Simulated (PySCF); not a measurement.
dichlorodifluoromethane cation (CCl2F2), SMILES FC(F)(Cl)Cl (connectivity only; charge and spin as stated), charge +1, multiplicity 2. Atoms are numbered in the order given.

```xyz
5

F      0.0000     1.0731    -1.2319
C      0.0000     0.0000    -0.5276
F      0.0000    -1.0731    -1.2319
Cl    -1.3162     0.0000     0.7453
Cl     1.3162     0.0000     0.7453
```
Charge +1, spin multiplicity 2.

The structure is a stationary point at B3LYP-D3(BJ)/def2-SVP. The multiplicity is an assumed one; other spin states were not compared.

Method: TDA-LC-ωPBE/def2-SVPD in PySCF 2.14.0.

Vertical excitations. Isolated molecule, no solvent.

Computed lowest excited states:
| state | energy (eV) | λ (nm) | f | main pairs |
|---|---|---|---|---|
| root 1 | 1.09 | 1138 | 0.000 | β HOMO→LUMO 99 % |
| root 2 | 1.96 | 631 | 0.000 | β HOMO−2→LUMO 97 % |
| root 3 | 2.70 | 458 | 0.115 | β HOMO−1→LUMO 91 % |
| root 4 | 2.71 | 458 | 0.001 | β HOMO−3→LUMO 98 % |
| root 5 | 5.34 | 232 | 0.040 | β HOMO−5→LUMO 93 % |
| root 6 | 5.85 | 212 | 0.000 | β HOMO−4→LUMO 97 % |
| root 7 | 6.40 | 194 | 0.000 | α HOMO→LUMO 38 %, α HOMO−2→LUMO+1 7 %, β HOMO→LUMO+1 44 %, β HOMO−2→LUMO+2 8 % |
| root 8 | 6.42 | 193 | 0.000 | β HOMO−6→LUMO 98 % |
| root 9 | 6.81 | 182 | 0.000 | α HOMO−2→LUMO 29 %, α HOMO→LUMO+1 17 %, β HOMO−2→LUMO+1 31 %, β HOMO→LUMO+2 19 % |
| root 10 | 6.98 | 178 | 0.005 | α HOMO−1→LUMO 90 % |
Unrestricted roots are not spin-pure.
